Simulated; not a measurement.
Consider VO2 (1T sheet).

The cell holds 3 atoms: 1 V and 2 O. Cell: a = 2.785 Å, b = 2.785 Å, c = 28.557 Å, α = 90.0°, β = 90.0°, γ = 120.0°. Vacuum lies along c.

```xyz
3
Lattice="1.9692 -1.9692 0.0000 -1.9692 0.0000 -1.9692 16.4876 16.4876 -16.4876" Properties=species:S:1:pos:R:3
V     5.3055    5.3055   -5.3055
O     5.2369    5.2369   -7.2061
O     5.3740    3.4048   -5.3740
```

The structure was relaxed with LDA. The structure was generated from a model, not taken from a measurement. The runs that relaxed it are not among those shown. The program's search for lower electronic states was switched off, so nothing shows that the state found is the lowest. PAW set soft_2, made with PBE.

A constrained-RPA run (non-magnetic LDA; V t2g + anion p, bands v7 to c2, 6×6×1 mesh, medium accuracy) builds 9 functions on bands 9.0 eV wide, with 13.0 electrons in the window. The bare on-site interaction is 19.7 eV and the bare J 0.75 eV.

**Question.** What U and J survive the screening?

On the V t2g shell, U = 7.54 eV (38 % of the bare value), U′ = 6.34 eV, J = 0.60 eV.

The parent state is non-magnetic and the interaction static (zero frequency); U depends on the window and the orbitals, so it belongs to this model alone. A window that holds the anion p bands defines a model with explicit ligands; its U belongs to that model and is not the U of DFT+U.

The run (SCF and constrained RPA, LDA, VO2, 3 atoms, k-mesh 9×9×1, cutoff 420 eV, screening k-mesh 6×6×1) took 69 s on 8 threads of Arm Neoverse V2, shared host.

[Paths, hosts, dates, memory and timing lines, banners, echoed tables and standing remarks are left out of the program output.]

[Logs are printed without paths, hosts, clocks, repeated set-up lines and the standing remarks that a program may print on its own settings, such as how far it seeks lower states.]

[Runs of the session that timed out or met a known fault of the program may be left out.]

[Hosts, paths, dates, database ids (printed as entryN), source tags and the programs' standing remarks are cut or masked in the printed files.]
